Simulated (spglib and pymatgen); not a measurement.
Space group P-62m (No. 189); a = b = 7.755 Å, c = 3.929 Å, α = β = 90.00°, γ = 120.00°

```
atom  site  symmetry       x       y       z
----  ----  --------  ------  ------  ------
Y       3g       m2m  0.6000  0.6000  0.5000
Pd      1b      -62m  0.0000  0.0000  0.5000
Pd      2c      -6..  0.3333  0.6667  0.0000
Pb      3f       m2m  0.2661  0.2661  0.0000
```

What layers does a cut along (101) meet, and what is the surface unit cell?

Surface mesh 7.755 Å × 8.693 Å, angle 116.5°, area 60.34 Å². The stacking repeats (up to a lateral shift) every 3.391 Å. Layers (atoms within 0.1 Å grouped), per mesh:

| layer | height (Å) | atoms | gap to next (Å) |
|---|---|---|---|
| 1 | 0.00 | Pd Y | 0.57 |
| 2 | 0.57 | Pd | 0.23 |
| 3 | 0.79 | Pb | 0.56 |
| 4 | 1.36 | Y | 0.34 |
| 5 | 1.70 | Pb | 0.34 |
| 6 | 2.03 | Y | 0.56 |
| 7 | 2.60 | Pb | 0.23 |
| 8 | 2.83 | Pd | 0.57 |

Coordinates from mp-1205369 of the Materials Project (computed, not measured). Analysis: spglib and pymatgen, 0.01 Å.
